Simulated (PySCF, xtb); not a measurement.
BHN, SMILES [B]=N (connectivity only; charge and spin as stated), charge +1, multiplicity 1.

xtb 6.7.1 with GFN2-xTB at its own geometry gives an orbital gap of 2.20 eV.

Coordinates come from a r2SCAN-D4/def2-TZVPD optimisation. The multiplicity is an assumed one; other spin states were not compared. The isomer is the one that the SMILES or the coordinates give; other isomers of the formula were not compared.

Task: What does r2SCAN/def2-TZVPD run with PySCF give? (An estimate is asked for; the answer gives what the named calculation found.)

Result: gap 1.17 eV (levels -16.09 and -14.92 eV).
